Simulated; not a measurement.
An input for the program (Al2O3 (Corundum)):

```yaml
crystal:
  lattice:
    - [2.38025, 1.3742379782, 4.3318666667]
    - [-2.38025, 1.3742379782, 4.3318666667]
    - [0.0, -2.7484759565, 4.3318666667]
  atoms:
    - { symbol: Al, position: [0.35216, 0.35216, 0.35216] }
    - { symbol: Al, position: [0.14784, 0.14784, 0.14784] }
    - { symbol: Al, position: [0.64784, 0.64784, 0.64784] }
    - { symbol: Al, position: [0.85216, 0.85216, 0.85216] }
    - { symbol: O, position: [0.55668, 0.94332, 0.25] }
    - { symbol: O, position: [0.25, 0.55668, 0.94332] }
    - { symbol: O, position: [0.94332, 0.25, 0.55668] }
    - { symbol: O, position: [0.44332, 0.05668, 0.75] }
    - { symbol: O, position: [0.75, 0.44332, 0.05668] }
    - { symbol: O, position: [0.05668, 0.75, 0.44332] }
kpoints:
  mp_grid: { grid: [4, 4, 4] }
hamiltonian:
  xc:
    exchange: pbe
    correlation: pbe
    exx: { coeff: 0.75, omega: 0.2078 }
  pseudopotentials: { kind: paw, paw: { folder: soft_1 } }
scf:
  occupations: { method: fixed }
gw:
  n_empty_bands: 354
  ecut_chi: 150.0
  qp_bands: [v3, c3]
  qp_kpoints: band_edges
  screening: { model: contour_deformation }
```

```sh
dft run input.yaml --threads 4 --pin off --max-ram 138240MiB --backend cuda --events-out ev --progress --plain --runs-dir out --devices 1 --max-vram 26GiB
```

Q: Estimate wall time and host memory on 1 × NVIDIA H100 80GB HBM3 (shared by 3 runs) with 4 threads of AMD EPYC 7R13 (Zen 3), shared host.

It took 47 s; on shared hardware allow 24 s to 95 s. Peak host memory was 1.8 GiB. The sizes that set the cost: 1653 plane waves a state, 13 irreducible k points, 378 bands summed, 339 plane waves in the screening and 16 SCF cycles.

The screening grows as filled bands × empty bands × pairs of k points, times the square of the screening basis for the matrix.

[Paths, hosts, dates, memory and timing lines, banners, echoed tables and standing remarks are left out of the program output.]

[Logs are printed without paths, hosts, clocks, repeated set-up lines and the standing remarks that a program may print on its own settings, such as how far it seeks lower states.]

[Runs of the session that timed out or met a known fault of the program may be left out.]

[Cells called generated may have been cut or substituted from an entry of the Crystallography Open Database or the Materials Project.]

[Hosts, paths, dates, database ids (printed as entryN), source tags and the programs' standing remarks are cut or masked in the printed files.]
